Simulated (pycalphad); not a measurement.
CALPHAD calculation (pycalphad, COST 507 light-alloy database (1999)), 1 atm. The data set is of 1999 and partly superseded. Amounts are mole fractions of atoms.

Task: Give the equilibrium state of Mg-2.73Cu-0.75Zn (at.%) at 450 K.

Result: hcp, fraction 0.917, with <0.01 Cu, 0.09 Zn at.%; CUMG2, fraction 0.064, with 33.3 Cu, no Zn at.%; LAVES_C15, fraction 0.019, with 31.5 Cu, 35.2 Zn at.%.

Task: Give the equilibrium state of Mg-2.73Cu-0.75Zn (at.%) at 800 K.

Result: hcp, fraction 0.753, with 0.04 Cu, 0.16 Zn at.%; liquid, fraction 0.247, with 11.0 Cu, 2.5 Zn at.%.

Database names, with the compositions (at.%) that they take in these runs: CUMG2: Mg 67 Cu 33; LAVES_C15: Zn 32-36 Mg 33 Cu 30-34. An entry "none" or "no" means that the model of the phase leaves that element out.
